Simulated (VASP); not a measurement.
# TePtS with vdW-DF2: from relaxation to properties, part 4 of 4

What structure does TePtS take at this level, and what are its properties? The cell is invented: it takes the structure of COD entry 9009116, Te2Pt (space group 164 there), with some of its atoms replaced by other elements, volume scaled by an estimate. It may not be a known or stable phase.

VASP 6.6.1, plane waves and PAW; the level of theory is named at each step.

Still holding for the runs below: The k-mesh is coarse for a metal. Spin-orbit coupling is off here; with elements this heavy it splits and shifts levels by tenths of an eV or more.

So far. Step 5 (Bands along the symmetry lines (vdW-DF2)): There is no gap at this level. Step 6 (Density of states (vdW-DF2)): The finer mesh and the other smearing move the Fermi level by +0.04 eV from the 6×6×4 run, a small shift, which tests the Fermi level alone. Of the states within 0.3 eV of the Fermi level, the largest shares in the PAW spheres are Pt d 29 %, Te p 18 % and S p 16 %. The rest lies in smaller channels or between the spheres.

### Step 7. Band structure (r2SCAN)

This step: r2SCAN; plane waves and PAW (Pt, Te, S); invented cell (VASP 6.6.1).

The mesh alone shows little of the dispersion and can miss band extrema, so KPOINTS_OPT adds a path through the symmetry points after the self-consistent cycle. r2SCAN adds the kinetic-energy density, costs more than a GGA and is run with LASPH.

File INCAR:

```
SYSTEM = TePtS
PREC = Accurate
ENCUT = 400
EDIFF = 1E-06
NELM = 100
ISMEAR = 0
SIGMA = 0.05
LREAL = .FALSE.
ALGO = Normal
METAGGA = R2SCAN
LASPH = .TRUE.
NBANDS = 24
LORBIT = 11
LWAVE = .FALSE.
LCHARG = .FALSE.
```

File POSCAR:

```
TePtS
1.0
    3.9641115032      0.0000000000      0.0000000000
   -1.9820557517      3.4330207260      0.0000000000
    0.0000000000      0.0000000000      5.4263010959
Pt Te S
1 1 1
Direct
    0.0000000000      0.0000000000      0.0138542171
    0.6666666700      0.3333333300      0.7425855919
    0.3333333300      0.6666666700      0.2435601910
```

File KPOINTS:

```
Automatic mesh
0
Gamma
6 6 4
0 0 0
```

File KPOINTS_OPT:

```
Line mode
16
Line-mode
Reciprocal
  0.00000000   0.00000000   0.00000000 GAMMA
  0.50000000   0.00000000   0.00000000 M

  0.50000000   0.00000000   0.00000000 M
  0.33333333   0.33333333   0.00000000 K

  0.33333333   0.33333333   0.00000000 K
  0.00000000   0.00000000   0.00000000 GAMMA

  0.00000000   0.00000000   0.00000000 GAMMA
  0.00000000   0.00000000   0.50000000 A

  0.00000000   0.00000000   0.50000000 A
  0.50000000   0.00000000   0.50000000 L

  0.50000000   0.00000000   0.50000000 L
  0.33333333   0.33333333   0.50000000 H

  0.33333333   0.33333333   0.50000000 H
  0.00000000   0.00000000   0.50000000 A

  0.50000000   0.00000000   0.50000000 L
  0.50000000   0.00000000   0.00000000 M

  0.33333333   0.33333333   0.00000000 K
  0.33333333   0.33333333   0.50000000 H
```

PAW data sets: Pt, Te and S (PBE family, release 64).

On the command line:

```console
$ mpirun -np 1 vasp_std
```

The log of the run:

```text
[banner, memory and clock lines left out]
running    1 mpi-ranks, on    1 nodes
 distrk:  each k-point on    1 cores,    1 groups
 distr:  one band on    1 cores,    1 groups

 POSCAR found type information on POSCAR PtTeS
 POSCAR found :  3 types and       3 ions
 [... a notice as in an earlier step ...]

 LDA part: xc-table for (None), standard interpolation
 POSCAR, INCAR and KPOINTS ok, starting setup
 FFT: planning ... GRIDC
 FFT: planning ... GRID_SOFT
 FFT: planning ... GRID
 WAVECAR not read
 entering main loop
       N       E                     dE             d eps       ncg     rms          rms(c)
DAV:   1     0.704005335154E+01    0.70401E+01   -0.79540E+03  1168   0.645E+02
DAV:   2    -0.883309012269E+02   -0.95371E+02   -0.91036E+02  1392   0.151E+02
DAV:   3    -0.922110824536E+02   -0.38802E+01   -0.38576E+01  1504   0.296E+01
DAV:   4    -0.922501228328E+02   -0.39040E-01   -0.39036E-01  1344   0.344E+00
DAV:   5    -0.922509372536E+02   -0.81442E-03   -0.81442E-03  1504   0.477E-01    0.114E+01
DAV:   6    -0.861303349273E+02    0.61206E+01   -0.59308E+00  1336   0.185E+01    0.963E+00
DAV:   7    -0.857530904530E+02    0.37724E+00   -0.93019E-01  1288   0.780E+00    0.465E+00
DAV:   8    -0.857910430046E+02   -0.37953E-01   -0.10564E-01  1480   0.168E+00    0.130E+00
DAV:   9    -0.857883485010E+02    0.26945E-02   -0.20778E-02  1432   0.117E+00    0.387E-01
DAV:  10    -0.857889578022E+02   -0.60930E-03   -0.23724E-03  1440   0.245E-01    0.149E-01
DAV:  11    -0.857890677811E+02   -0.10998E-03   -0.14526E-04  1448   0.731E-02    0.477E-02
DAV:  12    -0.857890578423E+02    0.99388E-05   -0.12674E-05  1440   0.237E-02    0.244E-02
DAV:  13    -0.857890574590E+02    0.38325E-06   -0.40080E-06  1432   0.108E-02
   1 F= -.85789057E+02 E0= -.85788689E+02  d E =-.736135E-03
 Start KPOINTS_OPT (optional k-point list driver)
k-point batch [1-24\144]
       N       E                     dE             ncg
DAV:   1     0.282280596902E+04   -0.67726E+04     1184
DAV:   2     0.460936275420E+03   -0.23619E+04     1384
DAV:   3     0.361973938414E+03   -0.98962E+02     1480
DAV:   4     0.360753407745E+03   -0.12205E+01     1392
DAV:   5     0.360725936400E+03   -0.27471E-01     1520
DAV:   6     0.360724988382E+03   -0.94802E-03     1432
DAV:   7     0.360724956438E+03   -0.31944E-04     1480
DAV:   8     0.360724955187E+03   -0.12515E-05     1128
DAV:   9     0.360724955114E+03   -0.72845E-07     1144
[...]
k-point batch [121-144\144]
       N       E                     dE             ncg
DAV:   1     0.266961018820E+04   -0.12641E+05     1160
DAV:   2     0.369091704085E+03   -0.23005E+04     1464
DAV:   3     0.279161349949E+03   -0.89930E+02     1392
DAV:   4     0.278030923116E+03   -0.11304E+01     1480
DAV:   5     0.278004050262E+03   -0.26873E-01     1472
DAV:   6     0.278003124501E+03   -0.92576E-03     1520
DAV:   7     0.278003091738E+03   -0.32763E-04     1424
DAV:   8     0.278003090427E+03   -0.13103E-05     1296
DAV:   9     0.278003090364E+03   -0.63180E-07     1088
```

Elapsed: 9.2 min, on 1 MPI rank of AMD EPYC 7R43, shared host; peak memory 0.16 GiB.

From OUTCAR (step 7):

```text
   NELECT =      22.0000    total number of electrons

 E-fermi :   5.8385

 k-point     1 :       0.0000    0.0000    0.0000
  band No.  band energies     occupation
    ...
      6       2.4501      2.00000
      7       2.4501      2.00000
      8       3.4954      2.00000
      9       5.0175      2.00000
     10       5.0175      2.00000
     11       6.2746      0.00000
     12       7.3156      0.00000
     13       7.3156      0.00000
     14       9.4496      0.00000
     15      10.8066      0.00000
    ...

  Total       -5.0984767     -5.0984751     -3.8021017      0.0000000      0.0000000     -0.0000000
  in kB     -110.6177562   -110.6177214    -82.4912968      0.0000000      0.0000000     -0.0000000
  external PRESSURE =    -101.2422581 kB  Pullay stress =       0.0000000 kB

 POSITION                                       TOTAL-FORCE (eV/Angst)
 -----------------------------------------------------------------------------------
      0.00000      0.00000      0.07518         0.000000     -0.000000     -0.278917
      1.98206      1.14434      4.02949        -0.000000     -0.000000      1.211245
     -0.00000      2.28868      1.32163        -0.000000      0.000000     -0.932328
 -----------------------------------------------------------------------------------
    total drift:                                0.000004      0.000000     -0.001989

  FREE ENERGIE OF THE ION-ELECTRON SYSTEM (eV)
  ---------------------------------------------------
  free  energy   TOTEN  =       -85.7890574590 eV

  energy  without entropy=      -85.7883213244  energy(sigma->0) =      -85.78868939

[... 8 parts as in an earlier step ...]

[... 9 further parts left out ...]
```

At this level the cell is under a tension of 10.1 GPa, so at these settings it is away from equilibrium.

Numbers from this step:

```
SCF cycles              : 13
irreducible k-points    : 24
free energy (TOTEN)     : -85.7891 eV
energy at zero smearing : -85.7887 eV
Fermi energy            : 5.838 eV
pressure                : -10.12 GPa
```

The electronic bands at the labelled points (eV, zero at the Fermi level; # counts the bands kept):

```csv
point,#6,#7,#8,#9,#10,#11,#12,#13
Γ,-2.34,-0.82,-0.82,0.44,1.48,1.48,3.61,4.97
0.47 of the way,-2.94,-1.84,-1.43,-0.84,1.26,1.65,4.67,6.00
M,-3.11,-2.83,-2.80,-2.53,0.66,2.01,4.25,6.14
0.47 of the way,-3.17,-2.62,-2.48,-1.58,0.40,1.17,4.07,6.60
K,-3.32,-2.14,-1.66,-1.56,-0.21,0.49,3.74,7.41
0.47 of the way,-3.02,-2.24,-2.06,-0.45,0.69,1.45,4.59,6.57
Γ,-2.34,-0.82,-0.82,0.44,1.48,1.48,3.61,4.97
0.47 of the way,-2.36,-0.98,-0.98,-0.47,1.75,1.75,4.31,5.41
A,-2.47,-1.50,-1.16,-1.16,2.09,2.09,5.15,6.03
0.47 of the way,-2.88,-1.30,-1.21,-0.99,0.54,1.26,4.31,6.18
L,-3.05,-2.81,-2.28,-1.09,0.99,1.36,3.91,5.20
0.47 of the way,-3.15,-2.96,-2.17,-1.69,1.15,1.77,4.42,6.19
H,-3.61,-2.99,-2.32,-2.11,1.30,2.15,5.28,6.85
0.47 of the way,-2.94,-1.68,-1.48,-1.31,0.48,1.24,4.73,6.48
A,-2.47,-1.50,-1.16,-1.16,2.09,2.09,5.15,6.03
jump to L,-3.05,-2.81,-2.28,-1.09,0.99,1.36,3.91,5.20
0.47 of the way,-3.07,-2.82,-2.54,-1.77,1.29,1.44,3.71,5.37
M,-3.11,-2.83,-2.80,-2.53,0.66,2.01,4.25,6.14
jump to K,-3.32,-2.14,-1.66,-1.56,-0.21,0.49,3.74,7.41
0.47 of the way,-3.37,-2.60,-2.02,-1.87,0.48,1.25,4.46,7.60
H,-3.61,-2.99,-2.32,-2.11,1.30,2.15,5.28,6.85
```

Of the projections kept (Pt, Te, S), the largest for each band there; the rest of the weight can lie on other orbitals:

```
point       #6       #7       #8       #9      #10      #11      #12      #13
    Γ  Pt 0.88   S 0.55   S 0.55   S 0.56  Te 0.45  Te 0.45  Pt 0.55  Te 0.50
    M  Pt 0.84  Pt 0.89  Pt 0.51  Pt 0.74  Pt 0.60  Pt 0.40  Pt 0.57  Pt 0.50
    K  Pt 0.94   S 0.37  Pt 0.58  Pt 0.63  Pt 0.66  Pt 0.60  Pt 0.64  Pt 0.39
    Γ  Pt 0.88   S 0.55   S 0.55   S 0.56  Te 0.45  Te 0.45  Pt 0.55  Te 0.50
    A  Te 0.52  Pt 0.57   S 0.53   S 0.53  Te 0.42  Te 0.42  Pt 0.61  Pt 0.48
    L  Pt 0.94  Pt 0.94   S 0.43   S 0.51  Pt 0.48  Pt 0.52  Pt 0.50  Te 0.58
```

Force by atom:

| atom | x (eV/Å) | y (eV/Å) | z (eV/Å) | size |
| --- | --- | --- | --- | --- |
| Pt1 | 0.00 | 0.00 | -0.28 | 0.28 |
| Te2 | 0.00 | 0.00 | 1.21 | 1.21 |
| S3 | 0.00 | 0.00 | -0.93 | 0.93 |

There is no gap at this level.

### Step 8. Optical spectrum (vdW-DF2)

This step: vdW-DF2; plane waves and PAW (Pt, Te, S); invented cell (VASP 6.6.1).

LOPTICS sums transitions from filled to empty bands. The mesh is finer than in the run before. NBANDS is raised for it.

File INCAR:

```
SYSTEM = TePtS
PREC = Accurate
ENCUT = 400
EDIFF = 1E-06
NELM = 100
ISMEAR = 0
SIGMA = 0.05
LREAL = .FALSE.
ALGO = Normal
GGA = ML
AGGAC = 0
LUSE_VDW = .TRUE.
ZAB_VDW = -1.8867
LASPH = .TRUE.
NBANDS = 35
LORBIT = 11
LWAVE = .FALSE.
LCHARG = .FALSE.
LOPTICS = .TRUE.
NEDOS = 1500
CSHIFT = 0.1
```

POSCAR is that of step 7.

File KPOINTS:

```
Automatic mesh
0
Gamma
8 8 5
0 0 0
```

On the command line:

```console
$ mpirun -np 1 vasp_std
```

The log of the run:

```text
[... set-up lines as in an earlier step ...]
 entering main loop
       N       E                     dE             d eps       ncg     rms          rms(c)
DAV:   1     0.952184025571E+02    0.95218E+02   -0.72908E+03  2832   0.430E+02
DAV:   2    -0.375959850213E+01   -0.98978E+02   -0.92768E+02  3368   0.118E+02
DAV:   3    -0.792050147995E+01   -0.41609E+01   -0.41174E+01  3429   0.228E+01
DAV:   4    -0.796391445925E+01   -0.43413E-01   -0.43402E-01  3360   0.260E+00
DAV:   5    -0.796478357789E+01   -0.86912E-03   -0.86909E-03  3357   0.359E-01    0.109E+01
DAV:   6    -0.722572938447E+01    0.73905E+00   -0.33235E+00  3241   0.112E+01    0.861E+00
DAV:   7    -0.685087345724E+01    0.37486E+00   -0.86868E-01  2943   0.520E+00    0.380E+00
DAV:   8    -0.684694505338E+01    0.39284E-02   -0.87743E-02  3376   0.128E+00    0.130E+00
DAV:   9    -0.684927049876E+01   -0.23254E-02   -0.68024E-03  3309   0.321E-01    0.368E-01
DAV:  10    -0.684983170569E+01   -0.56121E-03   -0.97854E-04  3230   0.124E-01    0.174E-01
DAV:  11    -0.684990314969E+01   -0.71444E-04   -0.33533E-04  3333   0.690E-02    0.420E-02
DAV:  12    -0.684992032079E+01   -0.17171E-04   -0.31125E-05  3174   0.238E-02    0.131E-02
DAV:  13    -0.684992136581E+01   -0.10450E-05   -0.81361E-06  3197   0.128E-02    0.754E-03
DAV:  14    -0.684992108669E+01    0.27912E-06   -0.39841E-07  1813   0.209E-03
   1 F= -.68499211E+01 E0= -.68494734E+01  d E =-.895396E-03
 optical routines
 imaginary and real dielectric function
 recalculating local potential from charge density
 direction            1
 direction            2
 direction            3
```

Wall time 2.1 min (1 MPI rank); peak memory 0.37 GiB.

OUTCAR, selected parts (step 8):

```text
   k-points           NKPTS =     40   k-points in BZ     NKDIM =     40   number of bands    NBANDS=     35

   NELECT =      22.0000    total number of electrons

 E-fermi :   6.1252

 k-point     1 :       0.0000    0.0000    0.0000
  band No.  band energies     occupation
    ...
      6       2.9356      2.00000
      7       2.9356      2.00000
      8       3.9105      2.00000
      9       5.3445      2.00000
     10       5.3445      2.00000
     11       6.4888      0.00000
     12       7.4628      0.00000
     13       7.4628      0.00000
     14       9.3577      0.00000
     15      10.7149      0.00000
    ...

  Total        0.0213782      0.0213782     -0.0169988     -0.0000000      0.0000000      0.0000000
  in kB        0.4638256      0.4638255     -0.3688103     -0.0000000      0.0000000      0.0000000
  external PRESSURE =       0.1862803 kB  Pullay stress =       0.0000000 kB

 POSITION                                       TOTAL-FORCE (eV/Angst)
 -----------------------------------------------------------------------------------
      0.00000      0.00000      0.07518        -0.000000      0.000000      0.000987
      1.98206      1.14434      4.02949        -0.000000     -0.000000     -0.017610
     -0.00000      2.28868      1.32163         0.000000     -0.000000      0.016623
 -----------------------------------------------------------------------------------
    total drift:                                0.000005      0.000000      0.000105

  FREE ENERGIE OF THE ION-ELECTRON SYSTEM (eV)
  ---------------------------------------------------
  free  energy   TOTEN  =        -6.8499210867 eV

  energy  without entropy=       -6.8490256905  energy(sigma->0) =       -6.84947339

Total vdW correction in eV:      3.4975782

Total vdW correction in eV:      3.4975782

 plasma frequency squared (from intraband transitions) (eV^2)
  --------------------------------------------------------------------------------------
       5.037      -0.000       0.000
      -0.000       5.037       0.000
       0.000       0.000       8.352

[... 7 parts as in an earlier step ...]

[... 9 further parts left out ...]
```

These are independent-particle spectra without excitons or local fields, and fine structure depends on the mesh and on CSHIFT. The intraband (Drude) part is not in this spectrum.

This step gave:

```
SCF cycles              : 14
bands                   : 35
irreducible k-points    : 40
free energy (TOTEN)     : -6.850 eV
energy at zero smearing : -6.849 eV
Fermi energy            : 6.125 eV
pressure                : 0.01863 GPa
```

The imaginary dielectric function has structure finer than the step of the table below, so its rows give means over 0.5 eV, whole bins alone (the curve runs from 0 to 25.0 eV). Peaks (eV: height): xx 1.31: 45.4, 1.85: 35.6; zz 0.69: 21.8, 0.99: 24.2, 2.24: 23.0, 4.00: 11.8.

Imaginary dielectric function against photon energy; means over each step:

| photon energy (eV) | xx | zz |
| --- | --- | --- |
| 0.5 | 11.2 | 12.8 |
| 1.0 | 26.6 | 21.6 |
| 1.5 | 33.9 | 17.4 |
| 2.0 | 30.0 | 18.7 |
| 2.5 | 17.4 | 15.0 |
| 3.0 | 10.6 | 8.64 |
| 3.5 | 6.97 | 5.22 |
| 4.0 | 5.83 | 9.86 |
| 4.5 | 5.75 | 7.37 |
| 5.0 | 8.02 | 7.22 |
| 5.5 | 8.28 | 5.12 |
| 6.0 | 7.09 | 4.31 |
| 6.5 | 4.02 | 3.73 |
| 7.0 | 2.49 | 2.31 |
| 7.5 | 2.61 | 2.30 |
| 8.0 | 2.41 | 2.73 |
| 8.5 | 2.46 | 3.35 |
| 9.0 | 2.79 | 3.22 |
| 9.5 | 2.94 | 3.55 |
| 10.0 | 3.35 | 4.30 |
| 10.5 | 3.96 | 3.88 |
| 11.0 | 3.34 | 3.10 |
| 11.5 | 2.67 | 3.03 |
| 12.0 | 2.01 | 2.51 |
| 12.5 | 2.13 | 2.48 |
| 13.0 | 2.10 | 2.40 |
| 13.5 | 1.59 | 2.07 |
| 14.0 | 1.33 | 1.68 |
| 14.5 | 1.15 | 1.25 |
| 15.0 | 1.09 | 1.22 |
| 15.5 | 1.03 | 1.09 |
| 16.0 | 0.931 | 1.12 |
| 16.5 | 0.810 | 1.05 |
| 17.0 | 0.709 | 0.918 |
| 17.5 | 0.667 | 0.746 |
| 18.0 | 0.585 | 0.666 |
| 18.5 | 0.506 | 0.545 |
| 19.0 | 0.511 | 0.538 |
| 19.5 | 0.455 | 0.441 |
| 20.0 | 0.420 | 0.481 |
| 20.5 | 0.385 | 0.453 |
| 21.0 | 0.347 | 0.433 |
| 21.5 | 0.332 | 0.377 |
| 22.0 | 0.341 | 0.389 |
| 22.5 | 0.302 | 0.328 |
| 23.0 | 0.297 | 0.339 |
| 23.5 | 0.273 | 0.349 |
| 24.0 | 0.225 | 0.258 |
| 24.5 | 0.173 | 0.189 |

The real dielectric function by photon energy:

```
photon energy (eV)       xx       zz
                 0     37.0     30.9
                 1     34.8     20.2
                 2    0.801     8.37
                 3    -5.80    -1.39
                 4   -0.594     2.07
                 5   -0.703    -1.70
                 6    -2.66   -0.817
                 7    -1.49   -0.138
                 8   0.0675     1.27
                 9    0.460    0.793
                10    0.199    0.853
                11    -1.34   -0.570
                12   -0.928   -0.773
                13    -1.15    -1.05
                14   -0.972    -1.31
                15   -0.543   -0.497
                16   -0.526   -0.542
                17   -0.353   -0.489
                18   -0.260   -0.340
                19   -0.136   -0.174
                20  -0.0503  -0.0214
                21   0.0244   0.0185
                22   0.0912   0.0794
                23    0.135    0.147
                24    0.116   0.0682
```

### Step 9. What came out

| Quantity | Value |
| --- | --- |
| relaxed volume | 24.62 Å³/atom |
| relaxed conventional cell a, b, c | 3.964, 3.964, 5.426 Å; angles 90.0, 90.0, 120.0° |
| space group after relaxing, within 0.02 Å | P3m1 (No. 156) |
| band gap | none, a metal |
| DOS at the Fermi level | 0.291 states/eV/cell |
| band gap (r2SCAN) | none, a metal |

**Reading.** With vdW-DF2, TePtS relaxes to 24.62 Å³/atom in space group P3m1 (held by the symmetry of the run) and comes out as a metal. Bands along the symmetry lines (vdW-DF2): Of the bands kept, 2 cross the Fermi level on this path. Band structure (r2SCAN): Of the bands kept, 2 cross the Fermi level on this path. The other levels ran on the cell relaxed with vdW-DF2, and without spin-orbit coupling unless named. Spin-orbit coupling is left out, and with elements this heavy it would split and shift bands near the Fermi level. The k-sampling is coarse for a metal, so the Fermi level, pressures and the shape of the cell carry errors. No search among competing phases was made. All values are for a static lattice at zero temperature.

[Lines on the potential files, build, host, timing and source positions are cut from VASP's logs without a mark.]

[Logs are printed without paths, hosts, clocks, repeated set-up lines and the standing remarks that a program may print on its own settings, such as how far it seeks lower states.]

[Hosts, paths, dates, database ids (printed as entryN), source tags and the programs' standing remarks are cut or masked in the printed files.]

[A measured line is paired with the nearest computed mode of its activity, which favours agreement.]

[In band tables of VASP the shares of atoms and orbitals are scaled to a sum of 1 inside the atoms' spheres.]
